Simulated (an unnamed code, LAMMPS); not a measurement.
# How settings change the result for Li+ BF4- in ethyl methyl carbonate and dimethoxyethane at 350 K (190 atoms), part 2 of 2

One fixed geometry of Li+ BF4- in ethyl methyl carbonate and dimethoxyethane at 350 K (190 atoms) is solved on a ladder of settings. A setting counts as converged where the r.m.s. difference of forces stays under 1 % of the r.m.s. force.

unnamed code; Kohn-Sham DFT, PBE+D4, PAW (set soft_2), plane waves.

The cell: 48 C, 32 O, 104 H, 1 B, 4 F and 1 Li. The network of contacts between molecules at the start is that of the classical potential that made the cell. The density was typed from a rule of thumb and may lie off the real one at this temperature. Only the Γ point is sampled, in a cell whose shortest periodic width is 13 Å.

So far. Step 8 (Cutoff 350 eV): Forces differ from the reference by 25 meV/Å r.m.s., 2.5 % of their size, over a tolerance of 1 %; the energy by +30 meV/atom and the pressure by +0.16 GPa. Step 9 (A changed input): The fault in the input: a density cutoff under the waves' own (basis.ecutrho_ratio = 0). The fix is to take out basis.ecutrho_ratio.

## (11) The reference in detail

With the settings judged, the reference run is read for its physics.

Neighbours are counted within 1.34 Å (H-C), 1.85 Å (C-C), 1.73 Å (C-O), 2.52 Å (O-Li), 1.72 Å (F-B), 2.23 Å (F-Li).

Length of the force by element and coordination:

```tsv
element	coordination	atoms	mean length of the force (eV/Å)	spread	least	most
B	all	1	4.97	0	4.97	4.97
C	all	48	2.09	0.848	0.383	4.33
C	3	8	2.62	0.657	1.32	3.39
C	4	40	1.99	0.843	0.383	4.33
F	all	4	2.64	0.650	1.86	3.33
F	1	3	2.41	0.594	1.86	3.23
F	2	1	3.33	0	3.33	3.33
H	all	104	1.00	0.618	0.245	3.44
Li	all	1	0.430	0	0.430	0.430
O	all	32	1.83	0.909	0.318	3.78
O	1	7	1.59	0.608	0.552	2.65
O	2	23	1.86	0.965	0.318	3.78
O	3	2	2.35	0.870	1.48	3.22
```

Löwdin charges by element and coordination (they lack the spilled electrons, 0.037 e an atom on average):

```tsv
element	coordination	atoms	mean charge (e)	spread	least	most
B	all	1	0.891	0	0.891	0.891
C	all	48	-0.056	0.364	-0.490	0.710
C	3	8	0.700	0.0064	0.692	0.710
C	4	40	-0.207	0.148	-0.490	-0.0191
F	all	4	-0.390	0.0358	-0.422	-0.330
F	1	3	-0.387	0.0409	-0.422	-0.330
F	2	1	-0.398	0	-0.398	-0.398
H	all	104	0.194	0.0177	0.138	0.253
Li	all	1	0.784	0	0.784	0.784
O	all	32	-0.332	0.0679	-0.470	-0.224
O	1	7	-0.420	0.0195	-0.464	-0.396
O	2	23	-0.301	0.0537	-0.470	-0.224
O	3	2	-0.367	0.0104	-0.378	-0.357
```

Density of states as counts of states in windows of 1 eV (from the Fermi level), total and the larger projections:

```tsv
from (eV)	to (eV)	total	C p	H s	F p	C s
-14	-13	22.5	1.9	4.3	0.0	11.3
-13	-12	13.7	1.2	3.3	0.0	5.9
-12	-11	10.3	0.6	2.8	0.0	4.6
-11	-10	18.7	2.9	5.4	0.0	6.4
-10	-9	13.4	3.0	3.7	0.0	3.8
-9	-8	22.1	6.9	3.9	0.0	2.9
-8	-7	21.1	7.8	1.9	1.5	0.4
-7	-6	52.1	20.6	6.5	1.7	0.7
-6	-5	51.1	21.7	8.6	3.1	0.4
-5	-4	49.0	23.4	10.0	2.0	0.4
-4	-3	53.9	23.7	13.0	4.8	0.2
-3	-2	47.0	14.8	10.9	3.3	0.2
-2	-1	53.3	5.5	5.0	5.5	0.2
-1	0	15.8	1.4	2.5	0.2	0.1
0	1	2.5	0.2	0.4	0.0	0.0
1	4	0.0	0.0	0.0	0.0	0.0
4	5	14.9	6.0	1.6	0.0	0.9
```

The curve was stored every 0.10 eV, coarse against its broadening of 0.08 eV, so these counts are rough.

With fixed occupations the program's Fermi level is the highest filled level; weight inside the gap is the broadening of levels at its edges.

Between -26 and -14 eV lie 73 more states.

Not all projections were asked for or kept, so they needn't add up to the total.

The levels nearest the highest filled one (over half full), pooled over k-points and spins:

```tsv
level less the highest filled one (eV)	occupation
-0.576	2
-0.410	2
-0.313	2
-0.193	2
-0.0206	2
0	2
4.52	0
4.55	0
4.62	0
4.81	0
4.84	0
4.88	0
```

Electrostatic potential energy in the ac plane at fractional y = 0.197, with atoms of C and H and O and F within 0.2 Å of it. With pseudopotentials it is smooth inside the atoms' cores, unlike the true potential.

Ten even steps from '0' (-38 eV) to '9' (6 eV), each cell a mean:
```
999999999999999999999999999999999999
999999889999999999999999999999999999
999998427999999999999999999999999999
999999778999999844799999989999999999
999999999999988300399999999986589999
999999999999874323799999999998899999
999999999999874579999999999999999999
999999999999621599999999999999999999
999988999999300399999999999999999999
767732479999855899999999999998423777
324500169999999999998679999997100432
778864468999999999987258999999756766
999984004889999999887789999999999998
999996225899998675467889988999999999
999999888999998730027999731589999999
999999999999999862148999731589987899
999999999999999988889999988899861599
999999999999999999999999999998667899
999999877448999999999999999986568999
999997201368999999999999999982189999
999997100589999999999999999998899999
999999766799999998658999999999999999
999999998899999998527999999999999999
999999999999999999999999999999999999
```
Columns run along a (12.9 Å; values clipped at the 3rd and 97th percentile), rows up along c (12.9 Å). Atoms in or near the plane, at fractional coordinates: C at (0.20, 0.16), H at (0.27, 0.21), H at (0.19, 0.88), C at (0.50, 0.38), H at (0.60, 0.52), H at (0.90, 0.31), H at (0.83, 0.18), H at (0.53, 0.07), O at (0.87, 0.56), F at (0.38, 0.64), F at (0.47, 0.81).

Valence density in the ac plane at fractional y = 0.197, with atoms of C and H and O and F within 0.2 Å of it. It is the smooth field of the valence electrons, not physical close to the nuclei.

Values in units of 1e0 e/Å³, 13 rows by 16 columns, each cell a mean:
```
0.0 0.0 0.1 0.1 0.0 0.0 0.0 0.0 0.0 0.0 0.0 0.0 0.0 0.0 0.0 0.0
0.0 0.0 0.3 0.5 0.0 0.0 0.1 0.6 0.2 0.0 0.0 0.1 0.1 0.1 0.0 0.0
0.0 0.0 0.1 0.1 0.0 0.1 0.8 5.9 1.2 0.0 0.0 0.1 0.3 0.4 0.1 0.0
0.0 0.0 0.0 0.0 0.0 0.3 0.8 0.5 0.1 0.0 0.0 0.0 0.1 0.1 0.0 0.0
0.1 0.1 0.3 0.1 0.1 2.7 6.2 0.3 0.0 0.0 0.0 0.0 0.0 0.2 0.3 0.1
1.7 1.0 1.5 0.4 0.0 0.2 0.5 0.1 0.0 0.2 0.1 0.0 0.1 2.9 3.0 0.9
0.5 0.3 1.2 1.0 0.3 0.0 0.0 0.1 0.3 0.9 0.2 0.0 0.1 0.4 0.5 0.3
0.0 0.1 0.7 1.0 0.2 0.0 0.4 1.2 1.2 0.4 0.2 1.1 0.5 0.0 0.0 0.0
0.0 0.0 0.0 0.1 0.0 0.0 0.1 0.9 1.0 0.2 0.3 2.0 0.8 0.2 0.5 0.1
0.0 0.0 0.1 0.2 0.2 0.0 0.0 0.1 0.1 0.0 0.0 0.1 0.2 0.7 0.7 0.1
0.0 0.1 0.6 1.5 1.0 0.1 0.0 0.1 0.1 0.0 0.0 0.0 0.2 1.0 0.2 0.0
0.0 0.0 0.4 1.1 0.5 0.0 0.1 0.2 0.5 0.1 0.0 0.0 0.0 0.1 0.0 0.0
0.0 0.0 0.0 0.1 0.1 0.0 0.0 0.1 0.4 0.1 0.0 0.0 0.0 0.0 0.0 0.0
```
Columns run along a (12.9 Å), rows up along c (12.9 Å). Atoms in or near the plane, at fractional coordinates: C at (0.20, 0.16), H at (0.27, 0.21), H at (0.19, 0.88), C at (0.50, 0.38), H at (0.60, 0.52), H at (0.90, 0.31), H at (0.83, 0.18), H at (0.53, 0.07), O at (0.87, 0.56), F at (0.38, 0.64), F at (0.47, 0.81).

Mean Löwdin charges: B +0.89, C -0.06, F -0.39, H +0.19, Li +0.78, O -0.33 e (they miss 1.3 % of the electrons, so they add up to more than the cell's charge).

## (12) Local order

These statistics describe the geometry on which the runs were made.

Density 0.997 g/cm³, 11.28 Å³ an atom.

g(r), total and by pair (bins of 0.2 Å):

```tsv
r (Å)	total	H-H	H-C	H-O	H-F	H-B	H-Li
1.00	2.65	0.00	9.60	0.00	0.00	0.00	0.00
1.20	1.78	0.00	5.40	0.00	0.00	0.00	0.00
1.40	1.34	0.00	0.00	0.00	0.00	0.00	0.00
1.60	0.38	0.87	0.00	0.00	0.00	0.00	0.00
1.80	1.08	3.57	0.00	0.00	0.00	0.00	0.00
2.00	0.85	0.19	0.56	3.29	0.00	0.00	0.00
2.20	1.17	0.58	1.52	1.76	0.00	0.00	0.00
2.40	0.97	0.98	0.46	0.96	0.00	0.00	0.00
2.60	0.85	1.22	0.67	1.16	0.32	0.00	0.00
2.80	0.69	0.91	0.63	0.76	1.33	0.00	2.05
3.00	0.73	1.02	0.66	0.80	1.13	0.93	0.90
3.20	0.77	0.73	1.13	0.62	1.23	0.00	0.81
3.40	0.81	0.74	1.10	0.87	0.72	0.70	0.70
3.60	0.83	0.83	0.82	0.83	1.10	1.84	1.84
3.80	0.98	0.96	1.06	1.21	0.56	1.70	2.30
4.00	1.15	1.13	1.15	1.04	1.42	1.51	2.05
4.20	0.96	0.89	0.79	1.16	0.82	2.35	1.38
4.40	1.03	1.08	0.92	1.29	1.17	0.84	0.43
4.60	1.08	0.95	1.17	1.04	1.63	1.20	0.00
4.80	1.11	1.02	1.21	1.14	1.41	0.36	0.34
5.00	1.15	1.02	1.15	1.16	1.48	0.65	1.00
5.20	0.96	1.04	0.90	0.83	0.75	1.21	1.81
5.40	1.01	0.89	1.08	0.89	0.92	1.40	1.14
5.60	1.10	1.14	1.00	1.05	1.11	1.31	0.79
5.80	1.02	1.06	1.02	0.98	1.09	1.23	1.46
6.00	1.02	0.86	1.09	1.12	1.14	2.04	1.36
6.20	1.02	1.04	0.96	1.01	1.02	0.85	0.43
```

Bonds by pair of elements; cutoffs follow the first minimum of g(r), held within bounds set by covalent radii, and pairs that aren't listed don't count as bonded:

```tsv
pair A-B	cutoff (Å)	bonds	mean length (Å)	spread (Å)	shortest (Å)	B about A	A about B
H-C	1.34	104	1.09	0.028	1.01	1	2.17
C-C	1.85	12	1.50	0.023	1.47	0.5	0.5
C-O	1.73	56	1.38	0.08	1.19	1.17	1.75
O-Li	2.52	3	2.02	0.069	1.94	0.094	3
F-B	1.72	4	1.41	0.036	1.35	1	4
F-Li	2.23	1	1.84	0	1.84	0.25	1
```

How many atoms have how many bonded neighbours:

```tsv
element	mean	1	2	3	4
B	4	0	0	0	1
C	3.83	0	0	8	40
F	1.25	3	1	0	0
H	1	104	0	0	0
Li	4	0	0	0	1
O	1.84	7	23	2	0
```

Bond angles, per cent of each kind in bins of 5°:

```tsv
angle (°)	H-C-H	H-C-O	C-C-H	C-O-C	O-C-O
90–95	1.1	0.0	0.0	0.0	0.0
95–100	6.8	1.2	0.0	0.0	0.0
100–105	13.6	11.3	12.5	0.0	8.3
105–110	36.4	48.7	35.7	25.0	12.5
110–115	30.7	25.0	35.7	54.2	12.5
115–120	9.1	12.5	16.1	20.8	4.2
120–125	2.3	1.2	0.0	0.0	29.2
125–130	0.0	0.0	0.0	0.0	29.2
130–135	0.0	0.0	0.0	0.0	4.2
```

Bond angles (no mean is given where the spread exceeds 20°):

```tsv
angle	count	mean (°)	spread (°)
H-C-H	88	108	5.4
H-C-O	80	110	4.3
C-C-H	56	110	4.1
C-O-C	24	112	2.9
O-C-O	24	120	8.4
```

Bond length by coordination (bonds to H left out):

```tsv
element	coordination	atoms	mean bond length (Å)
C	3	8	1.32
C	4	40	1.46
F	1	3	1.40
F	2	1	1.63
O	1	7	1.21
O	2	23	1.42
O	3	2	1.64
```

Counting bonds as in the table, all B atoms have 4, 83 % of C atoms have 4, 75 % of F atoms have 1 and all H atoms have 1 bonded neighbour. The H-C-H angle averages 108° with a spread of 5°.

A closer look about B185, which bears the longest force: 16 atoms, nearest first, numbered in the order of the input, with positions taken from that point.

```tsv
atom	x	y	z	distance (Å)	bonds	Löwdin charge (e)	Fx	Fy	Fz (eV/Å)
B185	0.00	0.00	0.00	0.00	4	0.89	1.22	1.99	-4.39
F189	0.76	-0.77	0.80	1.35	1	-0.33	-0.93	-0.84	1.38
F187	0.83	1.01	-0.53	1.41	1	-0.42	2.79	1.63	0.05
F186	-1.04	0.92	0.31	1.42	2	-0.40	-2.11	-1.13	2.31
F188	-0.34	-0.58	-1.28	1.44	1	-0.41	-0.99	-1.67	0.88
Li190	-0.93	2.71	-0.11	2.87	4	0.78	0.03	-0.01	-0.43
H107	-2.13	-1.94	0.69	2.96	1	0.20	-0.40	-0.28	-0.08
H108	-2.79	-0.75	1.80	3.40	1	0.21	-0.34	-0.14	0.21
H91	1.27	1.75	-2.88	3.60	1	0.20	0.18	1.11	0.23
H180	-3.14	0.22	-1.90	3.68	1	0.19	-0.72	-0.82	0.18
H48	1.65	3.11	1.08	3.68	1	0.18	0.83	0.16	0.18
C101	-2.93	-1.78	1.43	3.72	4	-0.21	-0.34	-0.03	0.18
H181	-2.91	-1.57	-1.76	3.75	1	0.21	-0.18	-0.38	0.82
O84	-1.00	3.02	-2.02	3.77	2	-0.47	0.64	-0.11	-0.50
H151	1.77	1.65	2.96	3.83	1	0.19	-0.53	-0.02	-0.46
H136	2.42	-0.75	-2.87	3.83	1	0.19	0.90	1.07	-0.17
```

The column of bonds counts only the pairs H-C within 1.34 Å, C-C within 1.85 Å, C-O within 1.73 Å, O-Li within 2.52 Å, F-B within 1.72 Å, F-Li within 2.23 Å; other neighbours, such as metal atoms beside each other in a compound, aren't counted, and periodic images can show an atom twice.

## (13) Summary of results

```
free energy per atom                             : -186.5849 eV/atom
pressure                                         : 1.584 GPa
r.m.s. force component                           : 1.006 eV/Å
gap (highest filled to lowest empty level) : 4.523 eV
wall time of the 4 DFT runs                      : 4.9 min
```

In words: No finished run tests a higher cutoff or a denser k-mesh on its own, so convergence there is open. Of the numerical variants, cutoff 350 eV (2.5 %) lies over 1 %. Among the changes of functional, dispersion, potentials or spin set against this reference, functional HSE06+D4 moves the forces most, by 276 meV/Å r.m.s. (27 %). The gap changes by +1.58 eV with HSE06 (besides, the parameters of the dispersion term change with the functional).

Between filled and empty levels lie 4.52 eV (at Γ alone); a semilocal functional tends to put such gaps too low. In a disordered cell it changes from sample to sample and from frame to frame. Counting bonds as in the table, all B atoms have 4, 83 % of C atoms have 4, 75 % of F atoms have 1 and all H atoms have 1 bonded neighbour.

What to keep in mind: The force components of 1.0 eV/Å r.m.s. reflect the temperature of the frame as well as the gap between the generating potential and DFT, above all in bond lengths inside molecules. The pressure of 1.6 GPa is that of one thermal frame, in which the classical model's bond lengths enter as well as the volume, without the kinetic term and with the strain of bonds inside molecules.

Measured cost of this study's runs, whether or not they are used above (LiBH104C48O32F4, 190 atoms), on shared hosts:

| program | run | level | k-mesh | cutoff | hardware | wall time |
| --- | --- | --- | --- | --- | --- | --- |
| unnamed code | SCF and DOS | PBE+D4 | 1×1×1 | 420 eV | 8 threads of Intel Xeon Platinum 8488C (Sapphire Rapids) | 13 s |
| unnamed code | SCF and DOS | r2SCAN+rVV10 | 1×1×1 | 500 eV | 8 threads of Intel Xeon Platinum 8488C (Sapphire Rapids) | 97 s |
| unnamed code | SCF and DOS | HSE06+D4 | 1×1×1 | 420 eV | 8 threads of Intel Xeon Platinum 8488C (Sapphire Rapids) | 2.9 min |
| unnamed code | SCF and DOS | PBE+D4 | 1×1×1 | 350 eV | 8 threads of Intel Xeon Platinum 8488C (Sapphire Rapids) | 11 s |

[Logs are printed without paths, hosts, clocks, repeated set-up lines and the standing remarks that a program may print on its own settings, such as how far it seeks lower states.]

[Hosts, paths, dates, database ids (printed as entryN), source tags and the programs' standing remarks are cut or masked in the printed files.]
